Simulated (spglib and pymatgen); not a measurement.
## Sr₂CuH₆O₆: a form to analyse

```
CELL_PARAMETERS angstrom
      5.81573     0.00000     0.00000
      0.00000     6.25174     0.00000
     -5.46038     0.00000     8.15708
ATOMIC_POSITIONS crystal
  Sr 0.79430 0.42460 0.75110
  Sr 0.20570 0.57540 0.24890
  Sr 0.20570 0.92460 0.74890
  Sr 0.79430 0.07540 0.25110
  Cu 0.50000 0.50000 0.00000
  Cu 0.50000 0.00000 0.50000
  H  0.23920 0.42660 0.70400
  H  0.76080 0.57340 0.29600
  H  0.76080 0.92660 0.79600
  H  0.23920 0.07340 0.20400
  H  0.78450 0.72250 0.48540
  H  0.21550 0.27750 0.51460
  H  0.21550 0.22250 0.01460
  H  0.78450 0.77750 0.98540
  H  0.81800 0.16690 0.98090
  H  0.18200 0.83310 0.01910
  H  0.18200 0.66690 0.51910
  H  0.81800 0.33310 0.48090
  O  0.38400 0.53640 0.76910
  O  0.61600 0.46360 0.23090
  O  0.61600 0.03640 0.73090
  O  0.38400 0.96360 0.26910
  O  0.70130 0.72540 0.55040
  O  0.29870 0.27460 0.44960
  O  0.29870 0.22540 0.94960
  O  0.70130 0.77460 0.05040
  O  0.96050 0.25430 0.07190
  O  0.03950 0.74570 0.92810
  O  0.03950 0.75430 0.42810
  O  0.96050 0.24570 0.57190
```

Task: Convert this structure to an XYZ file.

Result: 
```xyz
30
Lattice="5.8157 0.0000 0.0000 0.0000 6.2517 0.0000 -5.4604 0.0000 8.1571" Properties=species:S:1:pos:R:3 pbc="T T T"
Sr     0.5181     2.6545     6.1268
Sr    -0.1628     3.5973     2.0303
Sr    -2.8930     5.7804     6.1088
Sr     3.2483     0.4714     2.0482
Cu     2.9079     3.1259     0.0000
Cu     0.1777     0.0000     4.0785
H     -2.4530     2.6670     5.7426
H      2.8083     3.5847     2.4145
H      0.0781     5.7929     6.4930
H      0.2772     0.4589     1.6640
H      1.9120     4.5169     3.9594
H     -1.5566     1.7349     4.1976
H      1.1736     1.3910     0.1191
H     -0.8182     4.8607     8.0380
H     -0.5988     1.0434     8.0013
H      0.9542     5.2083     0.1558
H     -1.7760     4.1693     4.2343
H      2.1314     2.0825     3.9227
O     -1.9663     3.3534     6.2736
O      2.3217     2.8983     1.8835
O     -0.4085     0.2276     5.9620
O      0.7639     6.0242     2.1951
O      1.0732     4.5350     4.4897
O     -0.7178     1.7167     3.6674
O     -3.4480     1.4091     7.7460
O      3.8034     4.8426     0.4111
O      5.1934     1.5898     0.5865
O     -4.8381     4.6619     7.5706
O     -2.1079     4.7157     3.4920
O      2.4632     1.5361     4.6650
```

Coordinates from mp-1194283 of the Materials Project (computed, not measured). Analysis: spglib and pymatgen, 0.01 Å.
